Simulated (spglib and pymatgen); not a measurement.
Tm(CuO2)2: monoclinic, a = 7.7447 Å, b = 9.4962 Å, c = 5.5390 Å, α = 90.00°, β = 133.70°, γ = 90.00°.

Give the spacings of the planes (012) and (221) and the angle between them.

d(012) = 1.959 Å, d(221) = 1.672 Å, angle between normals 27.7°; both lie in the zone [-3 4 -2].

Give the spacings of the planes (-1 3 3) and (0 -1 2) and the angle between them.

d(-1 3 3) = 1.403 Å, d(0 -1 2) = 1.959 Å, angle between normals 39.9°; both lie in the zone [921].

Give the spacings of the planes (-2 1 1) and (1 -1 0) and the angle between them.

d(-2 1 1) = 3.586 Å, d(1 -1 0) = 4.823 Å, angle between normals 139.7°; both lie in the zone [111].

Coordinates from mp-754220 of the Materials Project (computed, not measured). (spglib and pymatgen; tolerance 0.01 Å.)
